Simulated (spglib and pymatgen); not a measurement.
Space group C2/c (No. 15); a = 15.0949 Å, b = 5.6884 Å, c = 6.5788 Å, α = 90.00°, β = 101.82°, γ = 90.00°

```
atom  site  symmetry       x       y       z
----  ----  --------  ------  ------  ------
Ca      4e         2  0.0000  0.1666  0.2500
H       8f         1  0.2800  0.1856  0.3657
H       8f         1  0.3273  0.2697  0.0779
P       8f         1  0.3579  0.1826  0.2801
O       8f         1  0.0753  0.1387  0.6046
O       8f         1  0.1105  0.4340  0.2305
```

Task: Do the factor-group analysis of the Γ-point phonons.

Result: Point group 2/m, 22 atoms in the primitive cell, 66 modes. Γ = 16Ag + 17Bg + 16Au + 17Bu. Acoustic: Au + 2Bu. IR active: 15Au + 15Bu. Raman active: 16Ag + 17Bg. Silent: none. (Labels as in phonopy's character tables, standard setting.)

Task: Can this crystal be polar, piezoelectric or chiral, and how many independent tensor components has it?

Result: 
* **Point group**: 2/m
* **Centre of inversion**: yes
* **Chiral (Sohncke) group**: no
* **Spontaneous polarisation**: forbidden
* **Dielectric tensor**: 4 independent; non-zero ε11, ε22, ε33, ε13
* **Piezoelectric tensor**: all zero
* **Elastic tensor**: 13 independent; non-zero C11, C12, C13, C15, C22, C23, C25, C33, C35, C44, C46, C55, C66

(Cartesian frame: b along y, a along x; Voigt indices.)

The structure is the DFT-relaxed one (GGA, GGA+U or r2SCAN) of Materials Project entry mp-24130. Worked out with spglib and pymatgen to 0.01 Å.
